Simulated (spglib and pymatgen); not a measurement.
## Sr(SiPt)2 structure problem

This cell was written in a non-standard basis with a shifted origin.

```
Sr(SiPt)2
1.0
    0.00000     0.00000   -10.19205
   -2.15170     2.15170    -5.09602
    0.00000     4.30340     0.00000
Pt Si Sr
2 2 1
Direct
  0.16025   0.67360   0.03602
  0.66025   0.67360   0.03602
  0.03712   0.67360   0.53602
  0.78338   0.67360   0.53602
  0.41025   0.67360   0.53602
```

Question: Find the space group, the conventional cell and the occupied Wyckoff positions.

Answer: Tetragonal, point group 4/mmm, Pearson symbol tI10; the primitive cell holds 5 atoms. Sites, in one of the equivalent choices of origin:

Space group I4/mmm (No. 139); a = 4.303 Å, b = 4.303 Å, c = 10.192 Å, α = 90.00°, β = 90.00°, γ = 90.00°

```csv
atom,site,symmetry,x,y,z
Sr,2a,4/mmm,0.0000,0.0000,0.0000
Si,4e,4mm,0.0000,0.0000,0.3731
Pt,4d,-4m2,0.0000,0.5000,0.2500
```

The structure is the DFT-relaxed one (GGA, GGA+U or r2SCAN) of Materials Project entry mp-1206424. Worked out with spglib and pymatgen to 0.01 Å.
